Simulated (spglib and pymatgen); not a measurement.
```cif
data_Co12Ge20Pr8
_chemical_formula_sum 'Pr8 Co12 Ge20'
_space_group_name_H-M_alt 'Ibam'
_space_group_IT_number 72
_space_group_name_Hall '-I 2 2c'
_cell_length_a 9.85618
_cell_length_b 11.90056
_cell_length_c 5.93920
_cell_angle_alpha 90.000
_cell_angle_beta 90.000
_cell_angle_gamma 90.000
loop_
_atom_site_label
_atom_site_type_symbol
_atom_site_symmetry_multiplicity
_atom_site_Wyckoff_symbol
_atom_site_fract_x
_atom_site_fract_y
_atom_site_fract_z
_atom_site_occupancy
Pr1 Pr 8 j 0.23817 0.36666 0.00000 1
Co1 Co 8 j 0.39098 0.13564 0.00000 1
Co2 Co 4 a 0.00000 0.00000 0.25000 1
Ge1 Ge 8 g 0.00000 0.23590 0.25000 1
Ge2 Ge 8 j 0.15587 0.09861 0.00000 1
Ge3 Ge 4 b 0.00000 0.50000 0.25000 1
```

Problem. List the strongest reflections for Fe Kα radiation (λ = 1.93735 Å).

Solution. Simulated powder pattern, Fe Kα, λ = 1.93735 Å (kinematic, ideal powder, no thermal factors, no anomalous dispersion; the 30 strongest lines at most, above 1 %, up to 2θ = 90°):

| 2θ (°) | d (Å) | I/Imax (%) | hkl |
|---|---|---|---|
| 29.02 | 3.867 | 11 | (121) |
| 38.00 | 2.975 | 12 | (040) |
| 38.08 | 2.970 | 16 | (002) |
| 41.39 | 2.741 | 5.7 | (231) |
| 43.95 | 2.589 | 99 | (321) |
| 44.32 | 2.568 | 7.5 | (141) |
| 44.71 | 2.547 | 92 | (240) |
| 44.77 | 2.544 | 100 | (202) |
| 45.02 | 2.530 | 3.3 | (330) |
| 46.30 | 2.464 | 14 | (400) |
| 49.56 | 2.311 | 6.7 | (132) |
| 51.36 | 2.235 | 9.6 | (411) |
| 54.89 | 2.102 | 98 | (042) |
| 58.77 | 1.974 | 7.9 | (431) |
| 60.34 | 1.927 | 2.4 | (350) |
| 61.39 | 1.898 | 4.9 | (440) |
| 61.44 | 1.896 | 6.4 | (402) |
| 63.23 | 1.848 | 3.3 | (161) |
| 65.74 | 1.785 | 35 | (521) |
| 70.65 | 1.675 | 4.4 | (170) |
| 72.79 | 1.633 | 20 | (361) |
| 72.88 | 1.631 | 23 | (323) |
| 74.57 | 1.599 | 16 | (442) |
| 78.53 | 1.530 | 2.9 | (413) |
| 81.26 | 1.488 | 11 | (080) |
| 81.44 | 1.485 | 18 | (004) |
| 84.67 | 1.438 | 3.0 | (433) |
| 84.69 | 1.438 | 11 | (640) |
| 84.74 | 1.437 | 11 | (602) |
| 85.45 | 1.428 | 3.7 | (181) |

Coordinates from mp-541894 of the Materials Project (computed, not measured). Worked out with spglib and pymatgen to 0.01 Å.
